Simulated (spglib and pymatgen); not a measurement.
Simulated powder pattern, Cu Kα1, λ = 1.54056 Å (kinematic, ideal powder, no thermal factors, no anomalous dispersion; the 14 strongest lines at most, above 1 %, up to 2θ = 90°):

| 2θ (°) | I/Imax (%) |
|---|---|
| 14.43 | 5.2 |
| 27.83 | 2.2 |
| 29.09 | 100 |
| 33.72 | 31 |
| 36.85 | 6.1 |
| 44.27 | 2.4 |
| 48.43 | 49 |
| 50.80 | 1.8 |
| 57.50 | 43 |
| 60.31 | 9.7 |
| 70.91 | 7.1 |
| 72.81 | 1.0 |
| 78.41 | 18 |
| 80.86 | 14 |

Problem. To which candidate does the pattern belong?
A) Y4Zr3O12, P-1 (No. 2), a = 6.3243 Å, b = 6.3692 Å, c = 6.5420 Å, α = 99.84°, β = 98.50°, γ = 99.62°
B) SrZrO3, Cmcm (No. 63), a = 8.1781 Å, b = 8.2686 Å, c = 8.2527 Å, α = β = γ = 90.00°
C) Sm2Zr2O7, Fd-3m, origin choice 1 (No. 227), a = b = c = 10.6232 Å, α = β = γ = 90.00°
D) Lu4Zr3O12, P-1 (No. 2), a = 6.2504 Å, b = 6.2589 Å, c = 6.3667 Å, α = 99.64°, β = 99.07°, γ = 99.47°

Solution. C, Sm2Zr2O7, Fd-3m, origin choice 1 (No. 227), a = b = c = 10.6232 Å, α = β = γ = 90.00°

Other candidates: Lu4Zr3O12, DFT-relaxed, Materials Project mp-1222825; Y4Zr3O12, DFT-relaxed, Materials Project mp-1216160; SrZrO3, DFT-relaxed, Materials Project mp-3626.

The structure is the DFT-relaxed one (GGA, GGA+U or r2SCAN) of Materials Project entry mp-4408. By spglib and pymatgen, symprec 0.01 Å.
